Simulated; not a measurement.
# Formation energy and levels of the antisite Au_Li (site 2) in Li5AuO4 (C2/m)

Aim: at which Fermi levels does Au_Li (site 2) in Li5AuO4 (C2/m) change its charge? The model is a cell of 80 host atoms with 1 Li taken out and 1 Au put in.

Calculated with an electronic-structure code; place-levels on HSE06 runs: charge-transition levels and formation energies with image-charge correction and potential alignment at the atomic sites.

### 1. Set-up

The cell holds 80 atoms: 39 Li, 9 Au and 32 O. Its edges and angles: a = 9.403 Å, b = 9.404 Å, c = 9.396 Å, α = 90.0°, β = 102.9°, γ = 90.0°. It derives from Li5AuO4 (space group C2/m). Nearest the centre at fractional (0.250, 0.500, 0.500): Au30 at 0.00 Å, O15 at 2.03 Å, O19 at 2.03 Å, O34 at 2.03 Å, O38 at 2.03 Å, Li24 at 2.66 Å, Li26 at 2.66 Å, Au11 at 2.93 Å.

Structure file:

```xyz
80
Lattice="9.4027 0.0000 -0.0255 0.0000 9.4041 0.0000 -2.0756 0.0000 9.1636" Properties=species:S:1:pos:R:3 pbc="T T T"
Li   -0.5189    7.4521    2.2909
Li    1.8318    2.7501    2.2845
Li    0.0000    2.6571    0.0000
Li    2.3507    7.3591   -0.0064
Li    0.0000    6.7470    0.0000
Li    2.3507    2.0449   -0.0064
Li   -0.5189    1.9519    2.2909
Li    1.8318    6.6540    2.2845
Li    0.0000    0.0000    0.0000
Li    2.3507    4.7020   -0.0064
Au   -0.5189    4.7020    2.2909
Au    1.8318    0.0000    2.2845
O     0.9429    8.0179    1.1430
O     3.2936    3.3159    1.1366
O     0.3699    3.3159    3.4324
O     2.7206    8.0179    3.4260
O     0.9429    1.3861    1.1430
O     3.2936    6.0882    1.1366
O     0.3699    6.0882    3.4324
O     2.7206    1.3861    3.4260
Li   -1.5567    7.4521    6.8727
Li    0.7940    2.7501    6.8663
Li   -1.0378    2.6571    4.5818
Li    1.3129    7.3591    4.5754
Li   -1.0378    6.7470    4.5818
Li    1.3129    2.0449    4.5754
Li   -1.5567    1.9519    6.8727
Li    0.7940    6.6540    6.8663
Li   -1.0378    0.0000    4.5818
Au    1.3129    4.7020    4.5754
Au   -1.5567    4.7020    6.8727
Au    0.7940    0.0000    6.8663
O    -0.0949    8.0179    5.7248
O     2.2558    3.3159    5.7184
O    -0.6679    3.3159    8.0142
O     1.6828    8.0179    8.0078
O    -0.0949    1.3861    5.7248
O     2.2558    6.0882    5.7184
O    -0.6679    6.0882    8.0142
O     1.6828    1.3861    8.0078
Li    4.1824    7.4521    2.2782
Li    6.5331    2.7501    2.2718
Li    4.7013    2.6571   -0.0127
Li    7.0520    7.3591   -0.0191
Li    4.7013    6.7470   -0.0127
Li    7.0520    2.0449   -0.0191
Li    4.1824    1.9519    2.2782
Li    6.5331    6.6540    2.2718
Li    4.7013    0.0000   -0.0127
Li    7.0520    4.7020   -0.0191
Au    4.1824    4.7020    2.2782
Au    6.5331    0.0000    2.2718
O     5.6443    8.0179    1.1303
O     7.9950    3.3159    1.1239
O     5.0713    3.3159    3.4197
O     7.4219    8.0179    3.4133
O     5.6443    1.3861    1.1303
O     7.9950    6.0882    1.1239
O     5.0713    6.0882    3.4197
O     7.4219    1.3861    3.4133
Li    3.1446    7.4521    6.8599
Li    5.4953    2.7501    6.8536
Li    3.6635    2.6571    4.5691
Li    6.0142    7.3591    4.5627
Li    3.6635    6.7470    4.5691
Li    6.0142    2.0449    4.5627
Li    3.1446    1.9519    6.8599
Li    5.4953    6.6540    6.8536
Li    3.6635    0.0000    4.5691
Li    6.0142    4.7020    4.5627
Au    3.1446    4.7020    6.8599
Au    5.4953    0.0000    6.8536
O     4.6065    8.0179    5.7121
O     6.9572    3.3159    5.7057
O     4.0334    3.3159    8.0015
O     6.3841    8.0179    7.9951
O     4.6065    1.3861    5.7121
O     6.9572    6.0882    5.7057
O     4.0334    6.0882    8.0015
O     6.3841    1.3861    7.9951
```

The host's dielectric constants go in as inputs: principal values (3.02, 4.18, 4.33) for the electrons alone, principal values (5.41, 8.74, 10.09) with the ions, from a response run on this crystal (DFPT, PBEsol) at that run's own cell.

The cell's shortest repeat is 9.4 Å.

### 2. What was run first

A transition level is the Fermi level at which two charge states cost the same, so each charge needs its own total energy, at its own relaxed structure.

Random displacements of about 0.05 Å break the site symmetry at the start, so that the relaxation can reach a distorted minimum if there is one. Forces are taken at one point at (¼, ¼, ¼). The cell holds 1 electron fewer than the neutral one, with a uniform background that keeps it neutral on the whole. The electron count is odd, so at least one spin is unpaired; this run locks the moment at 1 μB.

One state's input; the others differ in charge, spin, start and seed, and in occupations where the table says so.

Input file qp1_M1.relax/input.yaml:

```yaml
crystal:
  lattice:
    - [4.70134262, 0.0, -0.01274326]
    - [0.0, 9.40405317, 0.0]
    - [-1.03781253, 0.0, 4.58179354]
  atoms:
    - { symbol: Li, position: [0.0, 0.792435, 0.5] }
    - { symbol: Li, position: [0.5, 0.292435, 0.5] }
    - { symbol: Li, position: [0.0, 0.282546, 0.0] }
    - { symbol: Li, position: [0.5, 0.782546, 0.0] }
    - { symbol: Li, position: [0.0, 0.717454, 0.0] }
    - { symbol: Li, position: [0.5, 0.217454, 0.0] }
    - { symbol: Li, position: [0.0, 0.207565, 0.5] }
    - { symbol: Li, position: [0.5, 0.707565, 0.5] }
    - { symbol: Li, position: [0.0, 0.0, 0.0] }
    - { symbol: Li, position: [0.5, 0.5, 0.0] }
    - { symbol: Au, position: [0.0, 0.5, 0.5] }
    - { symbol: Au, position: [0.5, 0.0, 0.5] }
    - { symbol: O, position: [0.255797, 0.852602, 0.250181] }
    - { symbol: O, position: [0.755797, 0.352602, 0.250181] }
    - { symbol: O, position: [0.244203, 0.352602, 0.749819] }
    - { symbol: O, position: [0.744203, 0.852602, 0.749819] }
    - { symbol: O, position: [0.255797, 0.147398, 0.250181] }
    - { symbol: O, position: [0.755797, 0.647398, 0.250181] }
    - { symbol: O, position: [0.244203, 0.647398, 0.749819] }
    - { symbol: O, position: [0.744203, 0.147398, 0.749819] }
  supercell: [2, 1, 2]
  defects: [{ substitution: { at: 29, symbol: Au } }]
total_charge: 1
basis:
  ecutwfc: 420
  xc_grid: 2
hamiltonian:
  xc: pbesol
kpoints:
  mp_grid: { grid: [1, 1, 1], shift: [0.25, 0.25, 0.25] }
magnetization:
  spin_polarized: true
  initial_magnetization: 1
  spin_locking: { lock_magnetization: hard }
scf:
  occupations: { method: fixed }
  max_iter: 60
output:
  forces: true
  charged_corrections:
    epsilon: [[3.54, 0.0, 0.64], [0.0, 4.18, 0.0], [0.64, 0.0, 3.81]]
    static_epsilon: [[7.29, 0.0, 2.29], [0.0, 8.74, 0.0], [2.29, 0.0, 8.21]]
    defect_position: [0.25, 0.5, 0.5]
relax:
  f_tol: 0.02
  max_steps: 60
  random_displacement: { amplitude: 0.05, seed: 5868 }
checkpoint:
  write: "../qp1_M1.relax.run"
  compress: false
  write_wavefunctions: true
  write_every: 100000
```

The run is started by

```sh
dft run input.yaml --threads 6 --pin off --max-ram 56524MiB --backend cuda --events-out ev --progress --plain --runs-dir out
```

Exact exchange opens the gap and lessens the self-interaction that spreads bound carriers; this run is a single point that starts from the saved hybrid relaxation.

The run of this state that the levels use, under HSE06:

Input file qp1_M1.hybq/input.yaml:

```yaml
crystal:
  checkpoint: "../qp1_M1.hrelax.run"
  host: checkpoint
total_charge: 1
basis:
  ecutwfc: 420
  xc_grid: 2
hamiltonian:
  xc: hse06
kpoints:
  mp_grid: { grid: [1, 1, 1], shift: [0.25, 0.25, 0.25] }
magnetization:
  spin_polarized: true
  initial_magnetization: 1
  spin_locking: { lock_magnetization: hard }
scf:
  occupations: { method: fermi_dirac, width: 0.01 }
  max_iter: 60
output:
  forces: true
  charged_corrections:
    epsilon: [[3.54, 0.0, 0.64], [0.0, 4.18, 0.0], [0.64, 0.0, 3.81]]
    static_epsilon: [[7.29, 0.0, 2.29], [0.0, 8.74, 0.0], [2.29, 0.0, 8.21]]
    defect_position: [0.25, 0.5, 0.5]
  eigenvalues: true
  eigenstates: { localisation: true }
  populations: true
  efg: {}
  write_density: true
  write_potential: true
  volumetric_format: npy
checkpoint:
  read: "../qp1_M1.hrelax.run"
  write: "../qp1_M1.hybq.run"
  compress: false
  write_wavefunctions: false
  write_every: 100000
```

Relaxations under PBEsol at one point at (¼, ¼, ¼); times on 1 × NVIDIA H100 80GB HBM3 with 6 threads of AMD EPYC 7R13 (Zen 3), shared host:

```
charge  moment (μB)  occupations        outcome  steps  largest displacement against the far atoms (Å)   time
     0            0        fixed  not converged      -                                               -  3.3 s
     0            0  fermi-dirac      converged     11                                            0.85   11 s
    +1            1        fixed      converged      6                                            0.17  7.1 s
    +2            0        fixed      converged      5                                            0.27  5.4 s
```

Relaxations under HSE06 at the zone centre alone; times on 1 × NVIDIA H100 80GB HBM3 with 6 threads of AMD EPYC 7R13 (Zen 3), shared host:

```
charge  moment (μB)  occupations    outcome  steps  largest displacement against the far atoms (Å)  time
     0            0  fermi-dirac  converged      4                                            0.79  17 s
    +1            1        fixed  converged      4                                            0.13  27 s
    +2            0        fixed  converged      4                                            0.22  18 s
```

Single points under HSE06 at one point at (¼, ¼, ¼); times on 1 × NVIDIA H100 80GB HBM3 with 6 threads of AMD EPYC 7R13 (Zen 3), shared host:

```
charge  moment (μB)  occupations    outcome   time
     0            0  fermi-dirac  converged  9.8 s
    +1            1  fermi-dirac  converged   43 s
    +2            0  fermi-dirac  converged   14 s
```

Distances (Å) from Au30 to the nearest atoms after relaxation with HSE06:

```
charge  moment (μB)      1.      2.      3.      4.       5.       6.
     0            0  O 2.33  O 2.34  O 2.35  O 2.36  Li 2.71  Li 2.71
    +1            1  O 2.13  O 2.13  O 2.13  O 2.13  Li 2.79  Li 2.79
    +2            0  O 1.99  O 1.99  O 1.99  O 1.99  Li 2.88  Li 2.88
```

### 3. Levels against the band edges, HSE06

A charged cell interacts with its images and the background, and its potential has another zero than the host's. place-levels removes the first by a point-charge model, screened by the static dielectric constant since the ions have relaxed around the charge, and the second by comparing potentials at atoms far from the defect.

The host is a run of the defect-free crystal in the same cutoffs, grids and k-points, so that basis and sampling errors cancel in part in the differences. The host is run in a cell of 20 atoms on a matching mesh. Its band edges are searched through the zone by a band path, so the gap is smaller than, or equal to, that on the mesh. Chemical potentials are energies per atom of Li (bcc) and Au (fcc), run with the same functional and cutoff.

Input file levels.hybq.yaml:

```yaml
host:
  run: host.hybq.run
states: [q0.hybq.run, qp1_M1.hybq.run, qp2.hybq.run]
geometry_from:
  q0.hybq.run: q0.hrelax.run
  qp1_M1.hybq.run: qp1_M1.hrelax.run
  qp2.hybq.run: qp2.hrelax.run
  host.hybq.run: host.hrelax.run
chemical_potentials:
  Li:
    energy: -204.740814
    dataset: "<sha256 of the dataset>"
  Au:
    energy: -13152.28492
    dataset: "<sha256 of the dataset>"
```

The run is started by

```sh
dft place-levels levels.hybq.yaml -- --threads 6 --pin off --max-ram 56524MiB
```

Numbers of over 12 decimals in the logs are rounded to 6 here.

What it wrote:

```text
[... repeated set-up lines and file paths are left out, and long positions are rounded to six places ...]
(+2/+1) 1.199 eV above the valence edge, 2.720 eV under the conduction edge
(+1/0) 2.360 eV above the valence edge, 1.559 eV under the conduction edge
formation energy of charge +2: +1.652 eV with the Fermi level at the valence edge
formation energy of charge +1: +2.851 eV with the Fermi level at the valence edge
formation energy of charge 0: +5.211 eV with the Fermi level at the valence edge
  edges by hse06, gap 3.919 eV; the host is sampled to repeats of 13.29 Å
  the defect's cells are sampled to repeats of 13.29 Å, like sampling
  charge +2: -144556.0418 eV with its correction of +2.006 eV, at epsilon [[7.29, 0, 2.29], [0, 8.74, 0], [2.29, 0, 8.21]], aligned at sites: +0.4381 eV, mean over 37 atomic sites at or beyond 4.70 Å from the defect at [0.2500, 0.5000, 0.5000], with +0.012247 [...]
  charge +1: -144550.4907 eV with its correction of +0.716 eV, at epsilon [[7.29, 0, 2.29], [0, 8.74, 0], [2.29, 0, 8.21]], aligned at sites: +0.4339 eV, mean over 37 atomic sites at or beyond 4.70 Å from the defect at [0.2500, 0.5000, 0.5000], with +0.002591 [...]
  charge 0: +0.000 eV for its dipole among its images, +0.000 omitted
  of the host: (host) hybrid's levels can ripple along a path where its exchange mesh is coarse, and an extremum then takes the crest, of which none of its warnings tells: converge the edges in the exchange mesh (kpoints.mp_grid)
  of states[2] (qp2.hybq.run): how wide its charge is, is not read beside other atoms or cores, and a band state would take no correction. [...]
  of states[1] (qp1_M1.hybq.run): how wide its charge is, is not read beside other atoms or cores, and a band state would take no correction. [...]
  of states[0] (q0.hybq.run): its displacements don't fall off away from the defect: farther atoms stand 0.026 Å off the host's places. [...]
```

The job ended after 0.19 s (6 threads of AMD EPYC 7R13 (Zen 3), shared host).

Levels between the charges placed, in eV above the valence top:

```
       gap (eV)  (+2/+1)  (+1/0)
HSE06      3.92     1.20    2.36
```

Corrections by state:

```
charge  moment (μB)  image terms and alignment (eV)  band filling (eV)                                ε used  over the lowest of its charge, as the program ranks them, band filling apart (eV)
    +2          0.0                           2.006                  -  principal values (5.41, 8.74, 10.09)                                                                              0.000
    +1          1.0                           0.716                  -  principal values (5.41, 8.74, 10.09)                                                                              0.000
     0          0.0                           0.000                  -                                     -                                                                              0.000
```

From the program's caveats on the states, each cut to its opening words:

- charge +2, +1 (1 μB): how wide its charge is, is not read beside other atoms or cores, and a band state would take no correction
- charge +2: its displacements don't fall off away from the defect: farther atoms stand 0.024 Å off the host's places
- charge +1 (1 μB): its displacements don't fall off away from the defect: farther atoms stand 0.02 Å off the host's places
- charge +1 (1 μB): flagged: stability check not made
- charge 0: its displacements don't fall off away from the defect: farther atoms stand 0.026 Å off the host's places

Chemical potentials of the elements' reference phases, run alike. Formation energies (elemental references), with the Fermi level at the valence top and at the conduction bottom (gap 3.92 eV):

```
charge  at valence top (eV)  at conduction bottom (eV)  correction included (eV)
    +2                 1.65                       9.49                      2.01
    +1                 2.85                       6.77                      0.72
     0                 5.21                       5.21                      0.00
```

| Fermi level (eV) | lowest formation energy (eV) |
| --- | --- |
| 0.00 | 1.65 |
| 0.36 | 2.36 |
| 0.71 | 3.08 |
| 1.07 | 3.79 |
| 1.42 | 4.27 |
| 1.78 | 4.63 |
| 2.14 | 4.99 |
| 2.49 | 5.21 |
| 2.85 | 5.21 |
| 3.21 | 5.21 |
| 3.56 | 5.21 |
| 3.92 | 5.21 |

Transition levels lie at 1.20 eV (+2/+1) and 2.36 eV (+1/0) above the valence top.

### 4. Results

```json
{
  "gap of the host": "3.92 eV (HSE06)",
  "level (plus 2/plus 1)": "1.20 eV above the valence top",
  "level (plus 1/0)": "2.36 eV above the valence top",
  "lowest of the charges placed, just above the valence top (0.02 eV)": "+2",
  "lowest of the charges placed, just below the conduction bottom (0.02 eV)": "0",
  "lowest formation energy at mid-gap of the charges run, elemental references": "4.81 eV"
}
```

**Reading.** Of the charges placed (0, +1 and +2), the lowest changes at 1.20 eV (+2/+1) and 2.36 eV (+1/0) above the valence top, in a gap of 3.92 eV. (+2/+1) lies nearer to a band edge than the share of the finite-size correction in it (1.29 eV), and that correction holds for a localised charge alone. Charges above +2 and below 0 were not placed, so these runs say nothing of levels that involve them. States placed: +2 at 0 μB; +1 at 1 μB; 0 at 0 μB. Other spin states or structures, where not listed, weren't placed. Corrections reach 2.0 eV, so the cell is small for these charges and their levels are rough. What this leaves open: one k-point off the zone centre stands for the whole zone; where a gas molecule sets a chemical potential or the host's formation energy, its binding is uncorrected; spin–orbit coupling, which can matter with heavy atoms, is left out.

[Logs are printed without paths, hosts, clocks, repeated set-up lines and the standing remarks that a program may print on its own settings, such as how far it seeks lower states.]

[Hosts, paths, dates, database ids (printed as entryN), source tags and the programs' standing remarks are cut or masked in the printed files.]

[Where a table of states has a column of steps, it counts the stored structures, which are thinned; the runs took as many ionic steps or more.]

[A defect's name tells the site on which it was built; relaxed atoms can leave that site.]

[For some hosts the program warned that the k-mesh of the response run may be too coarse for force constants and the static dielectric constant; such warnings are not shown here.]
